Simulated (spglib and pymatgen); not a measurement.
Space group P6₃/mmc (No. 194); a = 5.164 Å, b = 5.164 Å, c = 4.218 Å, α = 90.00°, β = 90.00°, γ = 120.00°

```csv
atom,site,symmetry,x,y,z
Ga,2d,-6m2,0.6667,0.3333,0.2500
Fe,6h,mm2,0.1597,0.3194,0.2500
```

In the conventional cell, repeated periodically, the Ga atom at (0.6667, 0.3333, 0.2500) of the first cell is replaced by Sc; no atom relaxes.

Which space group has the crystal after this change?

Hexagonal, point group -6m2 (order 12, from 24), Pearson symbol hP8. (No energy is implied.) Sites in one of the equivalent settings:

Space group P-6m2 (No. 187); a = b = 5.164 Å, c = 4.218 Å, α = β = 90.00°, γ = 120.00°

| atom | site | symmetry | x | y | z |
|---|---|---|---|---|---|
| Ga | 1d | -6m2 | 0.3333 | 0.6667 | 0.5000 |
| Sc | 1e | -6m2 | 0.6667 | 0.3333 | 0.0000 |
| Fe | 3k | mm2 | 0.3194 | 0.1597 | 0.5000 |
| Fe | 3j | mm2 | 0.1597 | 0.3194 | 0.0000 |

Structure: Materials Project mp-1078766, relaxed with DFT. (spglib and pymatgen; tolerance 0.01 Å.)
